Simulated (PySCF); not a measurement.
Gas-phase reaction: 6 GaOH + O3 → 3 Ga2O + 3 H2O2

Energies from PySCF, thermal terms from the rigid-rotor harmonic-oscillator model, ideal gas at 1 bar. S°(298 K) at PBE0/def2-TZVP differs from the NASA 1993 table for H2O2 (-8 J/mol/K); whether the harmonic model or the table's entry is off was not settled. † marks an energy on the PBE0/def2-TZVP geometry and frequencies; other levels use their own. CCSD(T) freezes the core. 6-31G* has spherical d functions here. All species are closed-shell singlets. B3LYP is the form with VWN-RPA correlation. Ga: all electrons, no relativistic terms. No R ln 2 is added for the mirror-image form of H2O2. GaOH: computed as isolated molecules; such fragments, hydroxides, amides, oligomers or adducts are transient or little studied in the gas. CCSD(T) isn't extrapolated to the basis-set limit; its ΔH°(298 K) is 18.8 kJ in def2-SVP and 56.1 kJ in def2-TZVPP. The harmonic model lacks anharmonicity and excited electronic states, which grow with temperature; levels with a mode under 35 cm⁻¹ are left out. Strong static correlation: O3. Internal rotation in H2O2 is treated as a harmonic vibration of one conformer, which makes the entropy rough. Soft modes under 120 cm⁻¹ make the harmonic entropy rough for Ga2O. Warning, large T1 diagnostic: O3 (CCSD(T)/def2-TZVPP†).

ΔH° and ΔS° at 298 K: B3LYP/def2-TZVP† 65 kJ, -180 J/K; BLYP/def2-TZVP† 103 kJ, -180 J/K; CCSD(T)/def2-TZVPP† 56 kJ, -180 J/K; HF/6-31G* -78 kJ, -164 J/K.

Task: With the heat capacities included, give log10 K (1 bar) at 800, 1000, 1400, 1600, 1800 K from B3LYP/def2-TZVP†, BLYP/def2-TZVP†, CCSD(T)/def2-TZVPP†, HF/6-31G*.

Result: 
```tsv
T (K)	B3LYP/def2-TZVP†	BLYP/def2-TZVP†	CCSD(T)/def2-TZVPP†	HF/6-31G*
800	-13.7	-16.1	-13.1	-3.4
1000	-12.8	-14.8	-12.3	-4.4
1400	-11.7	-13.1	-11.4	-5.5
1600	-11.3	-12.6	-11.1	-5.8
1800	-11.0	-12.1	-10.8	-6.0
```
